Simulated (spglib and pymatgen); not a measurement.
Space group P4/n, origin choice 1 (No. 85); a = b = 6.185 Å, c = 4.217 Å, α = β = γ = 90.00°

```tsv
atom	site	symmetry	x	y	z
V	2c	4..	0.5000	0.0000	0.3774
P	2b	-4..	0.5000	0.5000	0.5000
O	2c	4..	0.0000	0.5000	0.2453
O	8g	1	0.2009	0.0122	0.2880
```

All O atoms are moved by 0.15 Å along [010], the rest is kept.

Problem. What space group results, and how do the sites split?

Solution. Monoclinic, point group m (order 2, from 8), Pearson symbol mP14. (No energy is implied.) Sites in one of the equivalent settings:

Space group Pc (No. 7); a = 6.1845 Å, b = 4.2173 Å, c = 8.7463 Å, α = 90.00°, β = 135.00°, γ = 90.00°

```tsv
atom	site	symmetry	x	y	z
V	2a	1	0.5000	0.6226	0.5000
P	2a	1	0.0000	0.5000	0.0000
O	2a	1	0.4757	0.2453	0.4757
O	2a	1	0.1645	0.7120	0.4636
O	2a	1	0.7627	0.2880	0.2748
O	2a	1	0.7870	0.7120	0.4879
O	2a	1	0.1888	0.7120	0.1767
```

Coordinates from mp-559299 of the Materials Project (computed, not measured). Analysis: spglib and pymatgen, 0.01 Å.
